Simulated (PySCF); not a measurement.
Gas-phase reaction: 3 borazine + 6 Cl ⇌ 2 B₃N₃Cl₃H₃ + 3 H₂BNH₂

Energies from PySCF, thermal terms from the rigid-rotor harmonic-oscillator model, ideal gas at 1 bar. † marks an energy on the PBE0/def2-TZVP geometry and frequencies; other levels use their own. MP2 freezes the core. 6-31G* has spherical d functions here. Open shells (unrestricted): Cl (multiplicity 2); the rest are closed-shell singlets. Spin-orbit splitting is ignored; it lowers the true energy and changes the entropy of Cl. B3LYP is the form with VWN-RPA correlation. H₂BNH₂: computed as isolated molecules; such fragments, hydroxides, amides, oligomers or adducts are transient or little studied in the gas. MP2 isn't extrapolated to the basis-set limit.

| level | ΔH°(298 K), kJ |
|---|---|
| B3LYP/6-31G* | (withheld) |
| BLYP/def2-TZVP† | -1396 |
| HF/def2-TZVP† | -1008 |
| M06-2X/def2-TZVP† | (withheld) |
| MP2/def2-SVP† | -1453 |
| PBE/def2-TZVP† | (withheld) |
| PBE0/def2-TZVP | (withheld) |
| r2SCAN/def2-TZVP† | -1519 |
| LDA/def2-TZVP† | -1787 |
| ωB97X-V/def2-TZVP† | -1497 |

Q: Fill in the missing entries.

A: 
- B3LYP/6-31G*, ΔH°(298 K), kJ: -1358
- M06-2X/def2-TZVP†, ΔH°(298 K), kJ: -1486
- PBE/def2-TZVP†, ΔH°(298 K), kJ: -1537
- PBE0/def2-TZVP, ΔH°(298 K), kJ: -1496
